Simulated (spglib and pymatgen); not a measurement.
# Ba₃InRu₂O₉: a form to analyse

Consider the following.

```
Ba3InRu2O9
1.0
    5.91301     0.00000     0.00000
   -2.95651     5.12082     0.00000
    0.00000     0.00000    14.45055
Ba In Ru O
6 2 4 18
Direct
  0.66667   0.33333   0.08902
  0.33333   0.66667   0.91098
  0.33333   0.66667   0.58902
  0.66667   0.33333   0.41098
  0.00000   0.00000   0.25000
  0.00000   0.00000   0.75000
  0.00000   0.00000   0.00000
  0.00000   0.00000   0.50000
  0.66667   0.33333   0.83653
  0.33333   0.66667   0.16347
  0.33333   0.66667   0.33653
  0.66667   0.33333   0.66347
  0.82673   0.65347   0.58590
  0.17327   0.34653   0.41410
  0.17327   0.82673   0.08590
  0.82673   0.17327   0.91410
  0.34653   0.17327   0.58590
  0.65347   0.82673   0.41410
  0.17327   0.34653   0.08590
  0.82673   0.65347   0.91410
  0.82673   0.17327   0.58590
  0.17327   0.82673   0.41410
  0.65347   0.82673   0.08590
  0.34653   0.17327   0.91410
  0.97861   0.48930   0.75000
  0.02139   0.51070   0.25000
  0.48930   0.97861   0.25000
  0.51070   0.02139   0.75000
  0.51070   0.48930   0.75000
  0.48930   0.51070   0.25000
```

Task: Find the space group, the conventional cell and the occupied Wyckoff positions.

Result: Hexagonal, point group 6/mmm, Pearson symbol hP30; the primitive cell holds 30 atoms. Sites, in one of the equivalent choices of origin:

Space group P6₃/mmc (No. 194); a = 5.913 Å, b = 5.913 Å, c = 14.451 Å, α = 90.00°, β = 90.00°, γ = 120.00°

```csv
atom,site,symmetry,x,y,z
Ba,4f,3m.,0.6667,0.3333,0.0890
Ba,2b,-6m2,0.0000,0.0000,0.2500
In,2a,-3m.,0.0000,0.0000,0.0000
Ru,4f,3m.,0.3333,0.6667,0.1635
O,12k,.m.,0.1733,0.3465,0.0859
O,6h,mm2,0.0214,0.5107,0.2500
```

Structure: Materials Project mp-22352, relaxed with DFT. (spglib and pymatgen; tolerance 0.01 Å.)
